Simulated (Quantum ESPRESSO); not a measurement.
**Quick settings and what they miss: MgAl3 (P1, 4 atoms in the cell)**

Self-consistent single point.

```xyz
4
Lattice="-2.0455 2.0455 4.1204 2.0455 -2.0455 4.1204 2.0455 2.0455 -4.1204" Properties=species:S:1:pos:R:3 pbc="T T T"
Mg    -0.0060    -0.0020     0.0137
Al     0.0076     0.0059     4.1477
Al     2.0553     0.0164     2.0494
Al    -0.0115     2.0251     2.0301
```

Method of the run: LDA (PZ), GBRV 1.5 ultrasoft (LDA) pseudopotentials (plane waves; Quantum ESPRESSO).

Base settings: ecutwfc = 40 Ry; ecutrho = 200 Ry; occupations = smearing; smearing = marzari-vanderbilt; degauss = 0.0073499 Ry; potentials = {Mg: mg_lda_v1.4.uspp.F.UPF, Al: al_lda_v1.uspp.F.UPF}; K_POINTS = automatic 7 7 9 0 0 0; conv_thr = 1e-11 Ry.

Tight run (finer mesh or higher cutoff; not a proven limit): ecutwfc: 40 Ry → 56 Ry; ecutrho: 200 Ry → 280 Ry; conv_thr: 1e-11 Ry → 7.3e-11 Ry; K_POINTS: automatic 7 7 9 0 0 0 → automatic 10 10 13 0 0 0. It gave Fermi level (on the code's own zero) 7.31 eV; pressure -0.92 GPa; largest force (vector length) 0.229 eV/Å.

Quick runs, as changes from the base:
- A: the base itself
- B: ecutwfc: 40 Ry → 20 Ry; ecutrho: 200 Ry → 100 Ry; K_POINTS: automatic 7 7 9 0 0 0 → automatic 4 4 4 0 0 0
- C: conv_thr: 1e-11 Ry → 7.3e-05 Ry; K_POINTS: automatic 7 7 9 0 0 0 → automatic 4 4 4 0 0 0
- D: ecutwfc: 40 Ry → 24 Ry; ecutrho: 200 Ry → 120 Ry; smearing: marzari-vanderbilt → methfessel-paxton; degauss: 0.0073499 Ry → 0.0147 Ry; K_POINTS: automatic 7 7 9 0 0 0 → automatic 6 6 6 1 1 1
- E: ecutwfc: 40 Ry → 28 Ry; ecutrho: 200 Ry → 140 Ry; smearing: marzari-vanderbilt → gaussian; degauss: 0.0073499 Ry → 0.019992 Ry; conv_thr: 1e-11 Ry → 7.3e-05 Ry; K_POINTS: automatic 7 7 9 0 0 0 → automatic 4 4 4 1 1 1
- F: ecutwfc: 40 Ry → 20 Ry; ecutrho: 200 Ry → 100 Ry; conv_thr: 1e-11 Ry → 7.3e-05 Ry; K_POINTS: automatic 7 7 9 0 0 0 → automatic 2 2 2 1 1 1

Energies are extrapolated to zero smearing width, which holds to low order in the width alone (under cold and Methfessel-Paxton smearing the free energy itself is taken).

The count of work is k-points × plane waves × bands × iterations; it is no time. 

The starting cell comes from a database of computed structures (which also holds hypothetical and non-ambient phases and stackings), without a prior relaxation at this level. Its atoms were displaced at random from the sites of space group no. 139.

| run | energy less tight (meV/atom) | pressure less tight (GPa) | largest miss in a force vector (eV/Å) | count of work / tight |
|---|---|---|---|---|
| A | 1.7 | 0.04 | 0.014 | 0.22 |
| B | 1603.1 | -66.05 | 0.027 | 0.0036 |
| C | 48.5 | -0.28 | 0.025 | 0.0049 |
| D | 371.9 | -20.76 | 0.017 | 0.014 |
| E | 92.6 | -6.49 | 0.068 | 0.0021 |
| F | 2089.1 | -65.19 | 0.081 | 0.00015 |

Among the runs at the tight run's level, the energy misses run from 1.7 to 2089.1 meV/atom.
